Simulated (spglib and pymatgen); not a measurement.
Total pair distribution g(r) of the ideal crystal, all pairs weighted alike, broadened by a Gaussian of σ = 0.08 Å:

```
r (Å) | g(r)
      0.9 |  0.00
      1.0 |  0.04
      1.1 | ###### 0.87
      1.2 | ############################# 4.24
      1.3 | ############################## 4.37
      1.4 | ####### 0.96
      1.5 |  0.04
      1.6 |  0.00
      1.7 |  0.00
      1.8 |  0.00
      1.9 |  0.00
      2.0 | # 0.14
      2.1 | ####### 1.05
      2.2 | ############ 1.68
      2.3 | #### 0.57
      2.4 |  0.04
      2.5 |  0.00
      2.6 |  0.00
      2.7 |  0.00
      2.8 |  0.00
      2.9 |  0.01
      3.0 | ## 0.29
      3.1 | ########## 1.46
      3.2 | ################# 2.41
      3.3 | #################### 2.93
      3.4 | ##################### 2.99
      3.5 | ################ 2.31
      3.6 | ###### 0.85
      3.7 | ### 0.49
      3.8 | ## 0.32
      3.9 | ## 0.26
      4.0 | ### 0.42
      4.1 | ##### 0.72
      4.2 | ####### 1.07
      4.3 | ############# 1.92
      4.4 | ######### 1.32
      4.5 | ### 0.40
      4.6 | ### 0.49
      4.7 | ##### 0.77
      4.8 | ####### 1.08
      4.9 | ######## 1.19
      5.0 | ########## 1.49
      5.1 | ########## 1.45
      5.2 | ### 0.48
      5.3 | ## 0.31
      5.4 | ### 0.51
      5.5 | ######## 1.24
      5.6 | ############# 1.93
      5.7 | ########### 1.54
      5.8 | ###### 0.82
      5.9 | ###### 0.92
      6.0 | ####### 1.00
```

Which structure gives this pair distribution?
(A) CsNO3, Pmmn, origin choice 1 (No. 59), a = 5.5504 Å, b = 6.1549 Å, c = 5.0793 Å, α = β = γ = 90.00°
(B) LiNO3, R-3c, hexagonal axes (No. 167), a = b = 4.6550 Å, c = 14.8355 Å, α = β = 90.00°, γ = 120.00°
(C) CsHO, Cmc2₁ (No. 36), a = 4.3223 Å, b = 11.3827 Å, c = 4.5043 Å, α = β = γ = 90.00°
(D) CsTlO, C2/m (No. 12), a = 14.2635 Å, b = 3.7905 Å, c = 6.6266 Å, α = γ = 90.00°, β = 106.28°

A, CsNO3, Pmmn, origin choice 1 (No. 59), a = 5.5504 Å, b = 6.1549 Å, c = 5.0793 Å, α = β = γ = 90.00°

Other candidates: CsHO, DFT-relaxed, Materials Project mp-625136; LiNO3, DFT-relaxed, Materials Project mp-8180; CsTlO, DFT-relaxed, Materials Project mp-1205877.

Structure: Materials Project mp-22628, relaxed with DFT. (spglib and pymatgen; tolerance 0.01 Å.)
